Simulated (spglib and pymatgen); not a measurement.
**Mn$_{3}$N$_{2}$: a form to analyse**

Mn$_{3}$N$_{2}$: tetragonal, a = 2.8626 Å, b = 2.8626 Å, c = 12.0507 Å, α = 90.00°, β = 90.00°, γ = 90.00°.

Problem. Give the spacings of the planes (201) and (-1 1 3) and the angle between them.

Solution. d(201) = 1.421 Å, d(-1 1 3) = 1.808 Å, angle between normals 125.0°; both lie in the zone [-1 -7 2].

Problem. Give the spacings of the planes (101) and (3 1 -1) and the angle between them.

Solution. d(101) = 2.785 Å, d(3 1 -1) = 0.903 Å, angle between normals 25.4°; both lie in the zone [-1 4 1].

Problem. Give the spacings of the planes (320) and (212) and the angle between them.

Solution. d(320) = 0.794 Å, d(212) = 1.252 Å, angle between normals 13.9°; both lie in the zone [4 -6 -1].

Structure: Materials Project mp-12857, relaxed with DFT. (spglib and pymatgen; tolerance 0.01 Å.)
